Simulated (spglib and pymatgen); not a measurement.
Space group P6₃/mmc (No. 194); a = 6.707 Å, b = 6.707 Å, c = 12.246 Å, α = 90.00°, β = 90.00°, γ = 120.00°

| atom | site | symmetry | x | y | z |
|---|---|---|---|---|---|
| Nb | 2b | -6m2 | 0.0000 | 0.0000 | 0.2500 |
| Nb | 6h | mm2 | 0.5055 | 0.0111 | 0.2500 |
| V | 2a | -3m. | 0.0000 | 0.0000 | 0.0000 |
| S | 4f | 3m. | 0.6667 | 0.3333 | 0.1202 |
| S | 12k | .m. | 0.1662 | 0.3324 | 0.1219 |

Question: What layers does a cut along (001) meet, and what is the surface unit cell?

Answer: Surface mesh 6.707 Å × 6.707 Å, angle 120.0°, area 38.96 Å². The stacking repeats (up to a lateral shift) every 12.246 Å. Layers (atoms within 0.1 Å grouped), per mesh:

| layer | height (Å) | atoms | gap to next (Å) |
|---|---|---|---|
| 1 | 0.01 | S4 | 1.49 |
| 2 | 1.49 | V | 1.49 |
| 3 | 2.98 | S4 | 1.57 |
| 4 | 4.55 | Nb4 | 1.57 |
| 5 | 6.13 | S4 | 1.49 |
| 6 | 7.62 | V | 1.49 |
| 7 | 9.10 | S4 | 1.57 |
| 8 | 10.68 | Nb4 | 1.57 |

Coordinates from mp-1194374 of the Materials Project (computed, not measured). By spglib and pymatgen, symprec 0.01 Å.
